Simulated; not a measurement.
Output of an unnamed-code run (abridged):

```
WARN basis.ecutwfc = 420 eV, the default
Pseudopotentials: kind: paw
Pseudopotential: Mg, paw, valence charge 10
Pseudopotential: C, paw, valence charge 4
Crystal: 6 atoms, lattice volume = 77.842 Å³
Basis set: ecut = 420 eV, 1537 PW (Γ), exchange–correlation on 54×54×72 points (8 copies of the dense FFT grid, shifted against one another)
Bands: 24, of which v1, the nominal top of the filled ones, is band 18 counted from 1 (17 counted from 0)
Symmetry: 1 space group operations
Space group: P1 (ITA 1), of the structure as read, at distance tolerance 4.3e-5 Å
k-points: 92 of 180 (time reversal used)
PAW frozen core: Mg, regenerated for the run's functional, and the local potential with it
PAW frozen core: C, regenerated for the run's functional, and the local potential with it
Initial density: superposition of atomic densities (chi_scale 0.1, normalization cell, long waves kept (reshape's long-wave potential 0.00 eV rms))
Initial wavefunctions: pseudopotential atomic-orbital guess
Eigensolver: davidson
Functional: x = pbesol(κ = 0.804, μ = 0.12345679012345678), c = pbesol(β = 0.046)
SCF iter   1: F=—  HF=-4810.227319 eV  |F-HF|=—  |Δ(HF+E_count)|=         —  Δρ=1.05e-1  dr2=8.14e0  ethr=3.10e-3  ⟨swp⟩=6.3  Hψ=10429  notcnv=0
all-band conjugate gradients solve this SCF's bands
preconditioner: auto → Resta (q_TF=auto, 2.399 Å⁻¹)
SCF iter   2: F=—  HF=-4807.978162 eV  |F-HF|=—  |Δ(HF+E_count)|=    2.25e0  Δρ=4.95e-2  dr2=1.79e0  ethr=3.10e-3  ⟨swp⟩=2.2  Hψ=4287  notcnv=0  defer=151
SCF iter   3: F=—  HF=-4807.415921 eV  |F-HF|=—  |Δ(HF+E_count)|=   5.62e-1  Δρ=6.60e-3  dr2=2.24e-2  ethr=3.10e-3  ⟨swp⟩=2.1  Hψ=3422  notcnv=0  defer=151
SCF iter   4: F=—  HF=-4807.419879 eV  |F-HF|=—  |Δ(HF+E_count)|=   3.96e-3  Δρ=1.07e-3  dr2=1.16e-3  ethr=6.22e-5  ⟨swp⟩=2.2  Hψ=3995  notcnv=0  defer=147
SCF iter   5: F=—  HF=-4807.419843 eV  |F-HF|=—  |Δ(HF+E_count)|=   3.57e-5  Δρ=2.87e-4  dr2=5.40e-5  ethr=3.23e-6  ⟨swp⟩=3.0  Hψ=4088  notcnv=0  defer=147
SCF iter   6: F=—  HF=-4807.419838 eV  |F-HF|=—  |Δ(HF+E_count)|=   4.99e-6  Δρ=5.82e-5  dr2=2.17e-6  ethr=1.50e-7  ⟨swp⟩=3.0  Hψ=3745  notcnv=0  defer=147
SCF iter   7: F=-4807.419838 eV  HF=-4807.419838 eV  |F-HF|=7.55e-9  |Δ(HF+E_count)|=   2.07e-7  Δρ=8.05e-6  dr2=4.44e-8  ethr=2.78e-10  ⟨swp⟩=10.3  Hψ=12274  notcnv=0
SCF 1 converged in 7 iterations: F = -4807.419838 eV  dr2 = 4.44e-8
SCF converged after 7 iterations
Free energy (F): -4807.419838 eV
Harris-Foulkes:  -4807.419838 eV  (|F-HF|=7.55e-9)
Internal energy: -4807.419838 eV  (E = F + TS)
E sigma→0 (E₀):  -4807.419838 eV
Fermi energy:    5.066053 eV
--- Per-component energies (eV) ---
  E_band       = -718.491493
  E_kinetic    = 476.254828
  E_local      = -3828.473699  (includes V_loc(G=0)·N_el)
  E_nonlocal   = 490.575827
  E_hartree    = 1276.276263
  E_xc         = -235.040532
  E_vxc        = -293.342489  (∫ρ·V_xc dr)
  E_paw        = -963.846052  (= ΣΔE_a)
  E_vpaw       = -116.059356  (= ΣTr[D̂ρ^β])
  E_aug_tail   = -0.000227  (compensation charges beyond the density's cutoff)
  E_ewald      = -2023.368371
  E_core_change = 0.202127  (= ΣΔE_core)
  E_smearing   = -0.000000  (= −TS)
  E_closure    = -0.000000  (closes the sum)
  Σ components = -4807.419838   (vs F -4807.419838, Δ=0.00e0)
--- Forces (eV/Å), atoms counted from 1 ---
  atom   1  Mg    -0.51319706    -0.59862722    -0.02910857
  atom   2  Mg    -0.79776136     0.87267532    -0.06078047
  atom   3  C      3.69408081     4.03240795     0.47523006
  atom   4  C     -3.09571238    -3.46152634    -0.39032030
  atom   5  C      4.93425201    -4.81389237    -0.08607603
  atom   6  C     -4.22147382     3.96890566     0.09108116
  max |Σ_I F_I| component: 1.88e-4 eV/Å
--- Stress (GPa, compression-positive) ---
        0.946149     -12.484984      -0.750985
      -12.484983      -0.942112       0.367807
       -0.750987       0.367806      -2.100819
  P = ⅓ Tr σ = -0.6989 GPa (-6.989 kbar)
  The stress holds the Pulay correction. Without it, at fixed plane waves, as pw.x and ABINIT print it: P = -0.8630 GPa
--- Band table (eV; the first three rows and the last of 92) ---
  k-point 0: bands = ["-69.3374", "-69.2666", "-36.3383", "-36.3069", "-36.2660", "-36.2374", "-36.1926", "-36.1269", "-9.0922", "-8.0050", "0.2694", "0.5299", "0.8124", "1.1789", "2.5090", "3.1455", "3.3915", "3.7436", "6.2140", "8.7954", "9.0639", [...]
  k-point 1: bands = ["-69.3374", "-69.2666", "-36.3383", "-36.3069", "-36.2660", "-36.2374", "-36.1926", "-36.1269", "-9.0240", "-8.0721", "0.1614", "0.5451", "0.6491", "1.2268", "2.8060", "3.0230", "3.5131", "3.6249", "6.3794", "8.6732", "8.8890", [...]
  k-point 2: bands = ["-69.3374", "-69.2666", "-36.3383", "-36.3069", "-36.2660", "-36.2375", "-36.1926", "-36.1269", "-8.8842", "-8.2105", "0.0898", "0.2809", "0.6575", "1.3238", "2.8097", "3.2629", "3.4080", "3.6836", "6.7951", "7.9709", "9.0001", [...]
  k-point 91: bands = ["-69.3373", "-69.2666", "-36.3395", "-36.3067", "-36.2672", "-36.2373", "-36.1939", "-36.1283", "-8.5649", "-7.8351", "-0.9243", "-0.2837", "1.0258", "1.0845", "1.3240", "1.4998", "3.6776", "3.8952", "8.3387", "9.3261", [...]
```

The structure:

```xyz
6
Lattice="3.9508 0.0000 0.0000 0.0000 3.9508 0.0000 0.0000 0.0000 4.9871" Properties=species:S:1:pos:R:3 pbc="T T T"
Mg     1.9999     1.9768     0.0232
Mg     0.1224     0.0043     2.5183
C      3.4531     3.4518    -0.0551
C      0.4134     0.4679     0.0221
C      2.3824     1.5871     2.4693
C      1.5057     2.3890     2.5029
```

Task: Write an input that gives this output.

Result: Other spellings and defaults could give the same log, and not every line can be read from it. The input that was run (DFT, PBEsol, plane waves, PAW files made with PBE):

Input for the unnamed code:
```yaml
crystal:
  lattice:
    - [3.950780, 0.000000, 0.000000]
    - [0.000000, 3.950780, 0.000000]
    - [0.000000, 0.000000, 4.987090]
  atoms:
    - { symbol: Mg, position_ang: [1.999928, 1.976796, 0.023215] }
    - { symbol: Mg, position_ang: [0.122391, 0.004322, 2.518291] }
    - { symbol: C, position_ang: [3.453077, 3.451812, -0.055107] }
    - { symbol: C, position_ang: [0.413414, 0.467930, 0.022113] }
    - { symbol: C, position_ang: [2.382439, 1.587115, 2.469253] }
    - { symbol: C, position_ang: [1.505702, 2.388977, 2.502866] }
kpoints:
  mp_grid:
    grid: [6, 6, 5]
hamiltonian:
  xc: pbesol
  pseudopotentials:
    paw: { folder: ./paw }
    kind: paw
scf:
  occupations:
    method: fermi_dirac
    width: 0.02
output:
  forces: true
  eigenvalues: true
  stress: true
```

The starting cell comes from a database of computed structures (which also holds hypothetical and non-ambient phases and stackings), without a prior relaxation at this level. Its atoms were displaced at random from the sites of space group no. 136. Forces in this geometry exceed 1 eV/Å. The unnamed code's pressure includes its estimate of the finite-basis (Pulay) stress.

The unnamed code is a quantum-chemistry and plane-wave program.
